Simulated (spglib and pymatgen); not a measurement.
## AlCu3: one structure

```yaml
crystal:
  lattice:
    - [5.13792, 0.00000, 0.00000]
    - [-2.56896, 4.44957, 0.00000]
    - [0.00000, 0.00000, 4.20614]
  atoms:
    - { symbol: Al, position: [0.66667, 0.33333, 0.25000] }
    - { symbol: Al, position: [0.33333, 0.66667, 0.75000] }
    - { symbol: Cu, position: [0.33107, 0.16554, 0.75000] }
    - { symbol: Cu, position: [0.66893, 0.83446, 0.25000] }
    - { symbol: Cu, position: [0.16554, 0.33107, 0.25000] }
    - { symbol: Cu, position: [0.83446, 0.66893, 0.75000] }
    - { symbol: Cu, position: [0.83446, 0.16554, 0.75000] }
    - { symbol: Cu, position: [0.16554, 0.83446, 0.25000] }
```

**Question.** Give the reciprocal lattice vectors (with 2π) and the volume of the Brillouin zone.

**Answer.** rows in 1/Å:
```
1.2229  0.7060  0.0000
0.0000  1.4121  0.0000
0.0000  0.0000  1.4938
```

Zone volume 2.580 Å⁻³.

**Question.** How many irreducible k-points remain of a Γ-centred 8×8×8 mesh, with time reversal?

**Answer.** 50 of 512.

Structure: Materials Project mp-1183216, relaxed with DFT. (spglib and pymatgen; tolerance 0.01 Å.)
